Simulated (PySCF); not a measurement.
Ligand exchange on a metal centre used in film growth or etching (Ti Br-H). Gas-phase values, no solvent.

These are TPSSh-D3(BJ)/def2-TZVP // TPSS-D3(BJ)/def2-SVP (PySCF 2.14.0) values and carry that method's errors. All candidates: neutral, multiplicity 1. 

```yaml
LUMO: -4.25 eV
dipole_moment: 0.00 D
HOMO: -8.14 eV
```

Name which member has these values.
(A) [Ti(Br)(H)3]
(B) [Ti(Br)4]
(C) [Ti(Br)3(H)]
(D) [Ti(Br)2(H)2]

B, [Ti(Br)4]. The others give [Ti(Br)2(H)2]: -3.99 eV, 0.07 D, -8.48 eV; [Ti(Br)3(H)]: -4.07 eV, 0.42 D, -8.22 eV; [Ti(Br)(H)3]: -3.75 eV, 0.52 D, -8.36 eV
